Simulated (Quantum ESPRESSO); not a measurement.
# Changing the functional: PW91, GBRV ultrasoft, PBE files against PBE, 13 surfaces

How far does the work function move when only the functional is swapped on fixed atoms, and is the shift the same for all surfaces?

**Method.** Quantum ESPRESSO 7.5 (pw.x, pp.x): slabs at the tabulated lattice constant, outer layers relaxed under PBE by the unnamed code (PAW) or by pw.x, 16 to 19 Å of vacuum, cold smearing of 0.02 Ry, SCF threshold 1e-7 Ry, k-spacings of 0.17 to 0.35 Å⁻¹ (2π included); slabs of magnetic metals were started with moments, and † marks those that keep one. The work function is the vacuum level of the electrostatic potential less the Fermi level. Covered slabs use open boundaries (ESM, bc1). The reference is PBE with GBRV ultrasoft files; atoms and mesh stay. The files were made under PBE and input_dft overrides the functional.

What came out:

| surface | PBE, GBRV (eV) | PW91, GBRV ultrasoft, PBE files (eV) | shift (eV) | cutoff (Ry), new and old | CPU time, new over old |
| --- | --- | --- | --- | --- | --- |
| Mg(0001), 4 layers + Cl on fcc | 4.90 | 4.93 | +0.03 | 40, 40 | 0.9 |
| Pd(110), 7 layers | 4.92 | 4.97 | +0.06 | 40, 40 | 1.1 |
| Pt(100), 5 layers + P on bridge | 4.92 | 4.95 | +0.03 | 40, 40 | 1.3 |
| Al(111), 5 layers + Pt on top | 5.02 | 5.07 | +0.05 | 40, 40 | 1.1 |
| Rh(100), 5 layers + S on top | 5.11 | 5.15 | +0.04 | 40, 40 | 0.9 |
| W(100), 5 layers + Si on top | 5.22 | 5.24 | +0.02 | 40, 40 | 0.9 |
| Pt(110), 7 layers | 5.27 | 5.33 | +0.05 | 40, 40 | 1.0 |
| Ir(100), 7 layers | 5.59 | 5.64 | +0.05 | 40, 40 | 1.0 |
| Ni(100), 5 layers + C on top † | 6.53 | 6.58 | +0.06 | 40, 40 | 1.0 |
| Mo(100), 5 layers + H on top | 6.54 | 6.59 | +0.05 | 40, 40 | 1.0 |
| K(110), 5 layers + H on top | 6.63 | 6.69 | +0.06 | 40, 40 | 0.9 |
| Ir(100), 5 layers + C on top | 6.90 | 6.97 | +0.07 | 40, 40 | 0.9 |
| Ca(111), 5 layers + S on hcp | 6.98 | 7.02 | +0.04 | 40, 40 | 0.8 |

What this shows: The shift runs from +0.02 eV (W(100), 5 layers + Si on top) to +0.07 eV (Ir(100), 5 layers + C on top), with a median of +0.05 eV. It is nearly rigid: all surfaces lie within 0.05 eV of the median. The new level costs 1.0 times the reference's CPU time in the median.

What the numbers leave out: Rows were grouped by their PBE work function; over all 41 surfaces run at this level the shift spans 0.00 to +0.07 eV. Runs that ended in another magnetic state than the reference are left out. Levels carry 0.01 to 0.02 eV of SCF slack. CPU times come from shared hosts of several kinds and are rough.

Wall times in the study that this comes from, which may hold more runs than are used here, on shared hosts:

| program | run | level | formula | atoms | k-mesh | cutoff | hardware | runs | wall time |
| --- | --- | --- | --- | --- | --- | --- | --- | --- | --- |
| Quantum ESPRESSO's pw.x | SCF | PBE | Mg4Cl; Ca5S | 5 to 6 | 6×6×1 to 12×12×1 | 40 Ry | 4 MPI ranks of Intel Xeon Platinum 8375C at 2.90GHz (Ice Lake) | 4 | 94 s to 3.9 min each |
| Quantum ESPRESSO's pp.x | post-processing | PBE | Mg4Cl; Ca5S | 5 to 6 | – | – | 4 MPI ranks of Intel Xeon Platinum 8375C at 2.90GHz (Ice Lake) | 2 | 1.6 to 2.3 s each |
| Quantum ESPRESSO's pw.x | SCF | PW91 | Mg4Cl; Ca5S | 5 to 6 | 6×6×1 to 12×12×1 | 40 Ry | 4 MPI ranks of Intel Xeon Platinum 8375C at 2.90GHz (Ice Lake) | 2 | 82 s to 2.4 min each |
| Quantum ESPRESSO's pw.x | SCF | PBE | various | 6 to 7 | 6×6×1 to 10×10×1 | 40 Ry | 4 MPI ranks of Arm Neoverse V2 | 13 | 80 s to 12 min each |
| Quantum ESPRESSO's pp.x | post-processing | PBE | various | 6 to 7 | – | – | 4 MPI ranks of Arm Neoverse V2 | 7 | 0.8 to 1.1 s each |
| Quantum ESPRESSO's pw.x | SCF | PW91 | various | 6 to 7 | 6×6×1 to 10×10×1 | 40 Ry | 4 MPI ranks of Arm Neoverse V2 | 7 | 81 s to 4.7 min each |
| Quantum ESPRESSO's pp.x | post-processing | PW91 | Pd | 7 | – | – | 4 MPI ranks of Arm Neoverse V2 | 1 | 0.81 s |
| Quantum ESPRESSO's pw.x | SCF | PBE | Al5Pt | 6 | 12×12×1 | 40 Ry | 4 MPI ranks of Arm Neoverse V1 | 2 | 2.8 to 4.7 min each |
| Quantum ESPRESSO's pp.x | post-processing | PBE | Al5Pt; Ni5C | 6 | – | – | 4 MPI ranks of Arm Neoverse V1 | 2 | 0.9 to 0.91 s each |
| Quantum ESPRESSO's pw.x | SCF | PW91 | Al5Pt | 6 | 12×12×1 | 40 Ry | 4 MPI ranks of Arm Neoverse V1 | 1 | 3.1 min |
| Quantum ESPRESSO's pw.x | SCF | PBE | Pt | 7 | 8×10×1 | 40 Ry | 8 MPI ranks of Arm Neoverse V2 | 1 | 56 s |
| Quantum ESPRESSO's pp.x | post-processing | PBE | Pt | 7 | – | – | 8 MPI ranks of Arm Neoverse V2 | 1 | 0.79 s |
| Quantum ESPRESSO's pw.x | SCF | PW91 | Pt | 7 | 8×10×1 | 40 Ry | 8 MPI ranks of Arm Neoverse V2 | 1 | 58 s |
| Quantum ESPRESSO's pp.x | post-processing | PW91 | Pt | 7 | – | – | 8 MPI ranks of Arm Neoverse V2 | 1 | 0.79 s |
| Quantum ESPRESSO's pw.x | SCF | PBE | Ir | 7 | 10×10×1 | 40 Ry | 4 MPI ranks of Arm Neoverse N1 | 1 | 2.8 min |
| Quantum ESPRESSO's pp.x | post-processing | PBE | Ir | 7 | – | – | 4 MPI ranks of Arm Neoverse N1 | 1 | 1.2 s |
| Quantum ESPRESSO's pw.x | SCF | PW91 | Ir | 7 | 10×10×1 | 40 Ry | 4 MPI ranks of Arm Neoverse N1 | 1 | 2.7 min |
| Quantum ESPRESSO's pp.x | post-processing | PW91 | Ir | 7 | – | – | 4 MPI ranks of Arm Neoverse N1 | 1 | 1.1 s |
| Quantum ESPRESSO's pw.x | SCF | PBE, spin-polarised | Ni5C | 6 | 12×12×1 | 40 Ry | 4 MPI ranks of Arm Neoverse V1 | 2 | 3.1 to 16 min each |
| Quantum ESPRESSO's pw.x | SCF | PW91, spin-polarised | Ni5C | 6 | 12×12×1 | 40 Ry | 4 MPI ranks of Arm Neoverse V1 | 1 | 3.2 min |

Each time is that of one step. Some steps read the files of earlier runs, which need not all be listed here.
